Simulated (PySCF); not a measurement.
Ligand exchange on a metal centre used in film growth or etching (Zr OH-H). All species are isolated molecules in the gas phase. One relaxed conformer stands for each flexible species; it need not be the lowest.

The charge on the central atom (Mulliken) from two functionals at the same geometries (PBE-D3(BJ)/def2-SVP), both in PySCF: PBE-D3(BJ)/def2-TZVP and TPSSh-D3(BJ)/def2-TZVP. 

```json
[
 {"species": "0 of 4 OH replaced by H", "PBE-D3(BJ)/def2-TZVP (e)": "1.62", "TPSSh-D3(BJ)/def2-TZVP (e)": "1.85"},
 {"species": "1 of 4 OH replaced by H", "PBE-D3(BJ)/def2-TZVP (e)": "1.32", "TPSSh-D3(BJ)/def2-TZVP (e)": "1.52"},
 {"species": "2 of 4 OH replaced by H ([Zr(OH)2(H)2])", "PBE-D3(BJ)/def2-TZVP (e)": "1.07", "TPSSh-D3(BJ)/def2-TZVP (e)": "1.24"},
 {"species": "4 of 4 OH replaced by H ([Zr(H)4])", "PBE-D3(BJ)/def2-TZVP (e)": "0.67", "TPSSh-D3(BJ)/def2-TZVP (e)": "0.81"}
]
```

Over these rows, drawn at random from the members with no instability flagged (it was tested for open shells, ions and some series alone), PBE minus TPSSh-D3(BJ): mean -0.19 e, from -0.23 e to -0.14 e.
